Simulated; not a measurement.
## Mg on Pt(100): change of the work function

Aim: the work function of Pt(100) at several coverages of Mg (hollow site), and the dipole that each adsorbate carries.

Calculated with an electronic-structure code; plane-wave DFT, PBE, built-in PAW.

**1. The starting structure**

The cell holds 4 atoms: 4 Pt. Cell: a = 2.772 Å, b = 2.772 Å, c = 23.880 Å, α = 90.0°, β = 90.0°, γ = 90.0°. Vacuum lies along c.

**2. The clean slab**

The bare slab comes first, as the zero from which every change is counted. The two lowest layers are held at bulk places and the upper ones relax. The dipole correction removes the false field that a one-sided slab makes across the periodic vacuum, so each face gets a flat vacuum level of its own.

File input.yaml:

```yaml
crystal:
  lattice:
    - [2.7718585823, 0.0, 0.0]
    - [0.0, 2.7718585823, 0.0]
    - [0.0, 0.0, 23.88]
  atoms:
    - { symbol: Pt, position: [0.5, 0.5, 0.3768844221] }
    - { symbol: Pt, position: [0.0, 0.0, 0.458961474] }
    - { symbol: Pt, position: [0.5, 0.5, 0.541038526] }
    - { symbol: Pt, position: [0.0, 0.0, 0.6231155779] }
kpoints:
  mp_grid: { grid: [12, 12, 1] }
hamiltonian:
  xc: pbe
scf:
  occupations: { method: fermi_dirac, width: 0.1 }
  convergence: { dr2_threshold: 1.0e-08 }
efield:
  axis: 3
  dipole_correction: true
  ramp_position: 0.97
  ramp_width: 0.06
relax:
  f_tol: 0.02
  max_steps: 60
  constraints: [{ sites: [0, 1] }]
output:
  write_potential: true
  write_density: true
  volumetric_format: npy
```

Run with:

```sh
dft run input.yaml --threads 4 --pin off --max-ram 16384MiB --backend cpu --events-out ev --progress --plain --runs-dir out
```

Numbers of over 12 decimals in the logs are rounded to 6 here.

The log of the run:

```text
Engine: dft, aarch64-unknown-linux-gnu
Pseudopotentials: kind: paw
Pseudopotential: Pt, paw, valence charge 18, recommended cutoff 420 eV (normal), Pt.paw
Functional definition: PBE
  parameter kappa = 0.804
  parameter beta = 0.066725
  exchange = pbe_x(kappa = kappa, mu = beta*pi^2/3)
  correlation = pbe_c(beta = beta)
Crystal: 4 atoms, lattice volume = 183.475 Å³
Basis set: ecut = 420 eV, 3659 PW (Γ), exchange–correlation on 40×40×320 points (8 copies of the dense FFT grid, shifted against one another)
Bands: 44, of which v1, the nominal top of the filled ones, is band 36 counted from 1 (35 counted from 0)
Symmetry: 8 space group operations
k-points: 28 of 144
Non-local potential: Pt, projectors of the file, l = 0: 3, l = 1: 2, l = 2: 2, l = 3: 1
PAW form: soft (Blöchl's): semilocal exchange-correlation on the pseudo side does not see the compensation charge
PAW one-centre angular grid: Pt, 590 points (default); XC on 64 Gauss nodes
Initial density: superposition of atomic densities (neutral atoms: chi_scale 0, normalization atom), corrected by the library's trained network
Initial wavefunctions: pseudopotential atomic-orbital guess
Functional: x = pbe(κ = 0.804, μ = 0.219515), c = pbe(β = 0.066725)
SCF iter   1: F=—  HF=-50090.468609 eV  |F-HF|=—  |Δ(HF+E_count)|=         —  Δρ=8.04e-3  dr2=7.30e-1  ethr=1.77e-3  p=0.000 e·Å  D=1.04e-13 V/Å  ΔV_dip=-0.00 eV  dr2_dipole=4.98e-7  V_vac-E_F(+/−)=5.19/5.19 eV  ⟨swp⟩=8.3  Hψ=5558  notcnv=0  defer=9
efield: sawtooth ramp at fractional position 0.9700 (set: `efield.ramp_position`, or a place that a band, a saddle search or an elastic batch's reference lends), width 0.0600; the density the first Hamiltonian is built on has a dipole p = 0.000 e·Å; the dipole correction subtracts the counter field D = 1.04e-13 V/Å, which shifts the + side's vacuum level by -0.00 eV against the − side's; the planar-averaged density in the ramp window peaks in size at 3.8e-6 e/Å³
preconditioner: auto → LDOS  [metal: Δε(μ)=0.022 eV  Ē_g=7.459 eV  σ=0.100 eV  W_gap=0.05  n_scr=36 (ndim 8)  ℏωp=17.3 eV  f_vac=0.607  D(μ)=6.87/eV (n_scr^D=54)  β→1.0]
SCF iter   2: F=—  HF=-50090.449355 eV  |F-HF|=—  |Δ(HF+E_count)|=   1.93e-2  Δρ=5.49e-3  dr2=9.54e-2  ethr=1.01e-3  p=0.000 e·Å  D=3.52e-5 V/Å  ΔV_dip=-0.00 eV  dr2_dipole=5.42e-7  V_vac-E_F(+/−)=5.66/5.67 eV  ⟨swp⟩=2.4  Hψ=1628  notcnv=0  defer=30
SCF iter   3: F=—  HF=-50090.441055 eV  |F-HF|=—  |Δ(HF+E_count)|=   8.30e-3  Δρ=1.95e-3  dr2=6.90e-2  ethr=1.33e-4  p=0.000 e·Å  D=4.87e-6 V/Å  ΔV_dip=-0.00 eV  dr2_dipole=4.18e-8  V_vac-E_F(+/−)=5.55/5.55 eV  ⟨swp⟩=2.0  Hψ=1911  notcnv=0  defer=30
SCF iter   4: F=—  HF=-50090.437309 eV  |F-HF|=—  |Δ(HF+E_count)|=   3.75e-3  Δρ=6.62e-4  dr2=1.10e-3  ethr=9.59e-5  p=0.000 e·Å  D=7.89e-7 V/Å  ΔV_dip=-0.00 eV  dr2_dipole=9.83e-10  V_vac-E_F(+/−)=5.66/5.66 eV  ⟨swp⟩=1.8  Hψ=1304  notcnv=0  defer=30
SCF iter   5: F=—  HF=-50090.437574 eV  |F-HF|=—  |Δ(HF+E_count)|=   2.65e-4  Δρ=2.48e-4  dr2=1.11e-4  ethr=1.52e-6  p=0.000 e·Å  D=8.19e-7 V/Å  ΔV_dip=-0.00 eV  dr2_dipole=2.05e-10  V_vac-E_F(+/−)=5.65/5.65 eV  ⟨swp⟩=2.8  Hψ=2122  notcnv=0  defer=30
SCF iter   6: F=—  HF=-50090.437595 eV  |F-HF|=—  |Δ(HF+E_count)|=   2.06e-5  Δρ=5.85e-5  dr2=1.53e-5  ethr=1.55e-7  p=-0.000 e·Å  D=-4.67e-8 V/Å  ΔV_dip=0.00 eV  dr2_dipole=3.46e-11  V_vac-E_F(+/−)=5.64/5.64 eV  ⟨swp⟩=2.1  Hψ=1826  notcnv=0  defer=30
SCF iter   7: F=—  HF=-50090.437619 eV  |F-HF|=—  |Δ(HF+E_count)|=   2.43e-5  Δρ=2.04e-5  dr2=1.14e-6  ethr=2.12e-8  p=-0.000 e·Å  D=-2.67e-7 V/Å  ΔV_dip=0.00 eV  dr2_dipole=3.82e-11  V_vac-E_F(+/−)=5.64/5.64 eV  ⟨swp⟩=2.3  Hψ=1864  notcnv=0  defer=30
SCF iter   8: F=—  HF=-50090.437617 eV  |F-HF|=—  |Δ(HF+E_count)|=   1.89e-6  Δρ=8.32e-6  dr2=3.11e-7  ethr=1.58e-9  p=0.000 e·Å  D=8.03e-9 V/Å  ΔV_dip=-0.00 eV  dr2_dipole=2.56e-13  V_vac-E_F(+/−)=5.64/5.64 eV  ⟨swp⟩=3.0  Hψ=2287  notcnv=0  defer=28
SCF iter   9: F=—  HF=-50090.437617 eV  |F-HF|=—  |Δ(HF+E_count)|=   1.58e-8  Δρ=1.89e-6  dr2=2.08e-8  ethr=4.31e-10  p=-0.000 e·Å  D=-4.39e-8 V/Å  ΔV_dip=0.00 eV  dr2_dipole=1.32e-12  V_vac-E_F(+/−)=5.64/5.64 eV  ⟨swp⟩=2.0  Hψ=1753  notcnv=0  defer=28
SCF iter  10: F=-50090.437617 eV  HF=-50090.437617 eV  |F-HF|=2.75e-9  |Δ(HF+E_count)|=   8.80e-9  Δρ=3.52e-7  dr2=3.02e-10  ethr=1.39e-11  p=-0.000 e·Å  D=-1.79e-8 V/Å  ΔV_dip=0.00 eV  dr2_dipole=1.19e-13  V_vac-E_F(+/−)=5.64/5.64 eV  ⟨swp⟩=10.2  Hψ=8697  notcnv=0
SCF 1 converged in 10 iterations: F = -50090.437617 eV  dr2 = 3.02e-10
  greatest PAW one-centre occupation: 1.000 electrons in one spin orbital (limit 2), on the Pt atom at site 2 (counted from 0), in its partial waves of l = 0
relax step   1: F+E_penalty+E_count = -50090.43761743 eV  Δ(F+E_penalty+E_count) = +0.000e0 eV  max|allowed force component| = 2.113e-1 eV/Å  Δτ_max = 0.0000 Å  (10 SCF iters, accepted)
Initial density: handed on by an earlier stage of this run
Initial wavefunctions: those handed on with the density
iter 1 solved again at ethr=1.68e-4 eV; its pass at ethr=3.10e-3 eV (dr2=1.21e-1 eV) is discarded
SCF iter   1: F=—  HF=-50090.448861 eV  |F-HF|=—  |Δ(HF+E_count)|=         —  Δρ=7.20e-3  dr2=1.44e-1  ethr=1.68e-4  p=0.000 e·Å  D=1.16e-7 V/Å  ΔV_dip=-0.00 eV  dr2_dipole=2.86e-2  V_vac-E_F(+/−)=5.68/5.68 eV  ⟨swp⟩=2.0  Hψ=4900  notcnv=0  defer=32
efield: sawtooth ramp at fractional position 0.9700 (set: `efield.ramp_position`, or a place that a band, a saddle search or an elastic batch's reference lends), width 0.0600; the density the first Hamiltonian is built on has a dipole p = 0.000 e·Å; the dipole correction subtracts the counter field D = 1.16e-7 V/Å, which shifts the + side's vacuum level by -0.00 eV against the − side's; the planar-averaged density in the ramp window peaks in size at 7.2e-7 e/Å³
eigensolver tolerance schedule calibrated: the retry pair's looser diagonalisation under-reported the residual by θ = 0.16 (0.12/decade); ethr = c·dr2/N_el runs at the constant in force after the calibration composes with the one it found (an armed cap, an earlier calibration), c = 6.5e-2
preconditioner: auto → LDOS  [metal: Δε(μ)=0.007 eV  Ē_g=7.403 eV  σ=0.100 eV  W_gap=0.02  n_scr=36 (ndim 8)  ℏωp=17.3 eV  f_vac=0.602  D(μ)=7.40/eV (n_scr^D=64)  β→1.0]
SCF iter   2: F=—  HF=-50090.446790 eV  |F-HF|=—  |Δ(HF+E_count)|=   2.07e-3  Δρ=3.16e-3  dr2=5.27e-2  ethr=1.30e-4  p=0.004 e·Å  D=4.28e-3 V/Å  ΔV_dip=-0.10 eV  dr2_dipole=1.12e-2  V_vac-E_F(+/−)=5.57/5.67 eV  ⟨swp⟩=2.0  Hψ=2079  notcnv=0  defer=32
[...]
SCF iter   4: F=—  HF=-50090.445358 eV  |F-HF|=—  |Δ(HF+E_count)|=   1.13e-3  Δρ=1.63e-4  dr2=6.22e-5  ethr=9.24e-6  p=-0.000 e·Å  D=-5.09e-5 V/Å  ΔV_dip=0.00 eV  dr2_dipole=3.74e-6  V_vac-E_F(+/−)=5.65/5.65 eV  ⟨swp⟩=2.0  Hψ=1819  notcnv=0  defer=33
SCF iter   5: F=—  HF=-50090.445347 eV  |F-HF|=—  |Δ(HF+E_count)|=   1.14e-5  Δρ=5.80e-5  dr2=2.88e-5  ethr=8.64e-8  p=-0.000 e·Å  D=-5.54e-5 V/Å  ΔV_dip=0.00 eV  dr2_dipole=1.59e-7  V_vac-E_F(+/−)=5.65/5.65 eV  ⟨swp⟩=3.0  Hψ=2355  notcnv=0  defer=33
SCF iter   6: F=—  HF=-50090.445350 eV  |F-HF|=—  |Δ(HF+E_count)|=   3.11e-6  Δρ=2.93e-5  dr2=1.00e-5  ethr=4.00e-8  p=-0.000 e·Å  D=-9.50e-5 V/Å  ΔV_dip=0.00 eV  dr2_dipole=4.97e-10  V_vac-E_F(+/−)=5.65/5.65 eV  ⟨swp⟩=1.0  Hψ=1199  notcnv=0  defer=33
SCF iter   7: F=—  HF=-50090.445343 eV  |F-HF|=—  |Δ(HF+E_count)|=   6.53e-6  Δρ=1.44e-5  dr2=1.38e-6  ethr=1.39e-8  p=-0.000 e·Å  D=-1.18e-4 V/Å  ΔV_dip=0.00 eV  dr2_dipole=5.10e-9  V_vac-E_F(+/−)=5.65/5.65 eV  ⟨swp⟩=1.1  Hψ=1219  notcnv=0  defer=33
SCF iter   8: F=—  HF=-50090.445344 eV  |F-HF|=—  |Δ(HF+E_count)|=   6.77e-7  Δρ=5.00e-6  dr2=9.92e-8  ethr=1.91e-9  p=-0.000 e·Å  D=-1.35e-4 V/Å  ΔV_dip=0.00 eV  dr2_dipole=3.42e-10  V_vac-E_F(+/−)=5.65/5.65 eV  ⟨swp⟩=2.0  Hψ=1449  notcnv=0  defer=33
SCF iter   9: F=—  HF=-50090.445344 eV  |F-HF|=—  |Δ(HF+E_count)|=   1.17e-7  Δρ=1.59e-6  dr2=1.06e-8  ethr=1.38e-10  p=-0.000 e·Å  D=-1.32e-4 V/Å  ΔV_dip=0.00 eV  dr2_dipole=1.56e-10  V_vac-E_F(+/−)=5.65/5.65 eV  ⟨swp⟩=2.1  Hψ=1693  notcnv=0  defer=33
SCF iter  10: F=-50090.445344 eV  HF=-50090.445344 eV  |F-HF|=4.93e-9  |Δ(HF+E_count)|=   2.56e-8  Δρ=6.75e-7  dr2=2.59e-9  ethr=1.39e-11  p=-0.000 e·Å  D=-1.31e-4 V/Å  ΔV_dip=0.00 eV  dr2_dipole=4.34e-11  V_vac-E_F(+/−)=5.65/5.65 eV  ⟨swp⟩=9.1  Hψ=7976  notcnv=0
SCF 3 converged in 10 iterations: F = -50090.445344 eV  dr2 = 2.59e-9
relax step   3: F+E_penalty+E_count = -50090.44534417 eV  Δ(F+E_penalty+E_count) = -7.708e-3 eV  max|allowed force component| = 2.648e-2 eV/Å  Δτ_max = 0.0673 Å  (10 SCF iters, accepted)
SCF iter   1: F=—  HF=-50090.445437 eV  |F-HF|=—  |Δ(HF+E_count)|=         —  Δρ=3.18e-4  dr2=1.94e-4  ethr=7.05e-6  p=-0.000 e·Å  D=-1.31e-4 V/Å  ΔV_dip=0.00 eV  dr2_dipole=2.64e-5  V_vac-E_F(+/−)=5.66/5.65 eV  ⟨swp⟩=2.1  Hψ=2394  notcnv=0  defer=32
efield: sawtooth ramp at fractional position 0.9700 (set: `efield.ramp_position`, or a place that a band, a saddle search or an elastic batch's reference lends), width 0.0600; the density the first Hamiltonian is built on has a dipole p = -0.000 e·Å; the dipole correction subtracts the counter field D = -1.31e-4 V/Å, which shifts the + side's vacuum level by +0.00 eV against the − side's; the planar-averaged density in the ramp window peaks in size at 4.8e-7 e/Å³
preconditioner: auto → LDOS  [metal: Δε(μ)=0.022 eV  Ē_g=7.459 eV  σ=0.100 eV  W_gap=0.06  n_scr=36 (ndim 8)  ℏωp=17.3 eV  f_vac=0.605  D(μ)=7.26/eV (n_scr^D=64)  β→1.0]
SCF iter   2: F=—  HF=-50090.445425 eV  |F-HF|=—  |Δ(HF+E_count)|=   1.19e-5  Δρ=1.34e-4  dr2=8.54e-5  ethr=2.70e-7  p=0.000 e·Å  D=5.04e-5 V/Å  ΔV_dip=-0.00 eV  dr2_dipole=1.99e-5  V_vac-E_F(+/−)=5.65/5.65 eV  ⟨swp⟩=2.9  Hψ=2553  notcnv=0  defer=32
SCF iter   3: F=—  HF=-50090.445416 eV  |F-HF|=—  |Δ(HF+E_count)|=   9.02e-6  Δρ=4.28e-5  dr2=1.09e-5  ethr=1.19e-7  p=-0.000 e·Å  D=-1.63e-4 V/Å  ΔV_dip=0.00 eV  dr2_dipole=2.88e-7  V_vac-E_F(+/−)=5.66/5.65 eV  ⟨swp⟩=2.0  Hψ=1825  notcnv=0  defer=32
SCF iter   4: F=—  HF=-50090.445411 eV  |F-HF|=—  |Δ(HF+E_count)|=   5.54e-6  Δρ=1.49e-5  dr2=5.94e-7  ethr=1.51e-8  p=-0.000 e·Å  D=-1.36e-4 V/Å  ΔV_dip=0.00 eV  dr2_dipole=3.80e-9  V_vac-E_F(+/−)=5.66/5.65 eV  ⟨swp⟩=2.0  Hψ=1747  notcnv=0  defer=32
SCF iter   5: F=—  HF=-50090.445412 eV  |F-HF|=—  |Δ(HF+E_count)|=   1.84e-6  Δρ=5.87e-6  dr2=3.03e-7  ethr=8.25e-10  p=-0.000 e·Å  D=-1.31e-4 V/Å  ΔV_dip=0.00 eV  dr2_dipole=1.47e-9  V_vac-E_F(+/−)=5.66/5.65 eV  ⟨swp⟩=2.9  Hψ=2117  notcnv=0  defer=32
SCF iter   6: F=—  HF=-50090.445412 eV  |F-HF|=—  |Δ(HF+E_count)|=   4.17e-8  Δρ=3.53e-6  dr2=1.11e-7  ethr=4.20e-10  p=-0.000 e·Å  D=-1.33e-4 V/Å  ΔV_dip=0.00 eV  dr2_dipole=7.73e-10  V_vac-E_F(+/−)=5.66/5.65 eV  ⟨swp⟩=1.1  Hψ=1201  notcnv=0  defer=32
SCF iter   7: F=-50090.445413 eV  HF=-50090.445413 eV  |F-HF|=8.53e-9  |Δ(HF+E_count)|=   3.68e-8  Δρ=1.34e-6  dr2=8.34e-9  ethr=1.39e-11  p=-0.000 e·Å  D=-1.32e-4 V/Å  ΔV_dip=0.00 eV  dr2_dipole=3.90e-12  V_vac-E_F(+/−)=5.66/5.65 eV  ⟨swp⟩=9.0  Hψ=8757  notcnv=0
SCF 4 converged in 7 iterations: F = -50090.445413 eV  dr2 = 8.34e-9
relax step   4: F+E_penalty+E_count = -50090.44541254 eV  Δ(F+E_penalty+E_count) = -6.837e-5 eV  max|allowed force component| = 8.249e-4 eV/Å  Δτ_max = 0.0046 Å  (7 SCF iters, accepted)
NSCF: frozen V_eff on 28 k-points
the band table was solved once a step of the walk had ended and its energy, with any forces and stress, was formed, with the checks that follow a solve (6532 applications of the Hamiltonian). They found nothing against the state; the energy, forces and stress were not computed again (output.eigenvalues in the input reference)
WARN: The output density's exchange-correlation potential varies sharply where the density is thin. Do not read a vacuum level from v_tot or v_xc, or from such a field of the output density. On a cell that repeats whose density bears no net charge and no dipole along the vacuum's axis use v_es (v_loc + v_h of the components); under efield.dipole_correction with no amplitude use v_es + v_field, which holds any externa [...]
SCF converged after 7 iterations
Free energy (F): -50090.445413 eV
Harris-Foulkes:  -50090.445413 eV  (|F-HF|=8.53e-9)
Internal energy: -50090.216692 eV  (E = F + TS)
E sigma→0 (E₀):  -50090.331052 eV
Entropy (-TS):   -0.228721 eV (-57.180 meV/atom)
Fermi energy:    3.855133 eV
Dipole field:    D = -0.000129 V/Å  (p = -0.000131 e·Å, saw-weighted, corrected)
Work function:   Φ+ = 5.6553 eV   Φ− = 5.6522 eV
Levels:          The Fermi level and band energies are counted from a zero that moves with the ramp; work functions are not
--- Per-component energies (eV) ---
  E_band       = -1889.403345
  E_kinetic    = 2546.711662
  E_local      = -116444.306202  (includes V_loc(G=0)·N_el)
  E_nonlocal   = 801.046174
  E_hartree    = 56784.297527
  E_xc         = -1043.845394
  E_vxc        = -1206.741734  (∫ρ·V_xc dr)
  E_paw        = -37816.425362  (= ΣΔE_a)
  E_vpaw       = -1154.697666  (= ΣTr[D̂ρ^β])
  E_aug_tail   = 0.000804  (compensation charges beyond the density's cutoff)
  E_efield     = 0.000000  (sawtooth field / dipole correction)
  E_vefield    = 0.000241  (∫n·V_field dr)
  E_ewald      = 45082.304099
  E_smearing   = -0.228721  (= −TS)
  E_closure    = -0.000000  (closes the sum)
  Σ components = -50090.445413   (vs F -50090.445413, Δ=0.00e0)
--- Forces (eV/Å), atoms counted from 1 ---
  atom   1  Pt    -0.00000000     0.00000000    -0.09145915
  atom   2  Pt     0.00000000     0.00000000     0.09063185
  atom   3  Pt     0.00000000     0.00000000     0.00002566
  atom   4  Pt     0.00000000     0.00000000     0.00082491
  max |Σ_I F_I| component: 2.33e-5 eV/Å
--- Band table (eV; the first three rows and the last of 28) ---
  k-point 0: bands = [... 32 lower, 3.1245, 3.2159, 3.2159, 3.8341, 4.0018, 4.1157, 4.1157, 4.1269, ... 4 higher]
  k-point 1: bands = [... 32 lower, 2.7441, 2.7810, 3.4747, 3.5937, 3.6566, 3.8896, 4.1778, 4.7078, ... 4 higher]
  k-point 2: bands = [... 32 lower, 2.4631, 2.4811, 3.4027, 3.4128, 3.4257, 3.8354, 4.1687, 5.6199, ... 4 higher]
  k-point 27: bands = [... 32 lower, 4.3781, 4.3925, 4.9579, 4.9788, 7.2040, 7.2040, 9.9928, 9.9928, ... 4 higher]
--- Relaxed structure (4 steps of the walk, 4 accepted, 0 SCFs on fresh bases) ---
  F+E_penalty+E_count = -50090.44541254 eV   max|allowed force component| = 8.249e-4 eV/Å
  atoms:
    - { symbol: Pt, position: [0.5, 0.5, 0.3768844221] }
    - { symbol: Pt, position: [0.0, 0.0, 0.458961474] }
    - { symbol: Pt, position: [0.5, 0.5, 0.542925] }
    - { symbol: Pt, position: [0, 0.0, 0.625565] }
```

Wall time 24 s (4 threads of Arm Neoverse V1, shared host); peak memory 0.5 GiB; 90 s of CPU time.

Step by step:

```csv
step,energy less that of the first step (eV),largest force component (eV/Å)
1,0.0000,0.2113
2,0.0000,0.1645
3,-0.0077,0.0265
4,-0.0078,0.0008
```

The run keeps the 8 symmetry operations that it works with, so distortions that break them were not tested.

The atoms that moved most (Å):

```csv
atom,dx,dy,dz,length
Pt4,0.000,0.000,0.058,0.058
Pt3,0.000,0.000,0.045,0.045
```

Numbers from this step:

```
energy at zero smearing   : -50090.3311 eV
work function, upper face : 5.655 eV
dipole along the normal   : -1.31e-4 e·Å
```

Running mean over 1.96 Å of the planar mean; the ramp of the sawtooth is left out. The electron's electrostatic potential energy less the Fermi level by z:

z (Å), electron's electrostatic potential energy less the Fermi level (eV) and a bar from the least value:
```
        3        5.7 ##############################
        4        5.7 ##############################
        5        5.6 ##############################
        6        5.6 ##############################
        7        5.0 #############################
        8       -3.0 ###############
        9      -11.3 #
       10      -12.0 
       11      -12.1 
       12      -11.7 #
       13      -12.1 
       14      -11.8 #
       15      -11.1 ##
       16       -2.2 #################
       17        5.1 #############################
       18        5.6 ##############################
       19        5.7 ##############################
       20        5.7 ##############################
```

The relaxation took 4 steps and lowered the energy by 0.0078 eV; the largest force on the free atoms ends at 8.2e-4 eV/Å.

The work function of the upper face is 5.66 eV.

[end of part 1 of 4]

[Logs are printed without paths, hosts, clocks, repeated set-up lines and the standing remarks that a program may print on its own settings, such as how far it seeks lower states.]

[Hosts, paths, dates, database ids (printed as entryN), source tags and the programs' standing remarks are cut or masked in the printed files.]

[Maps of the electrostatic potential energy from the program leave out the sawtooth potential of an applied field or a dipole correction, so their vacuum need not be flat; planar profiles and work functions include it.]
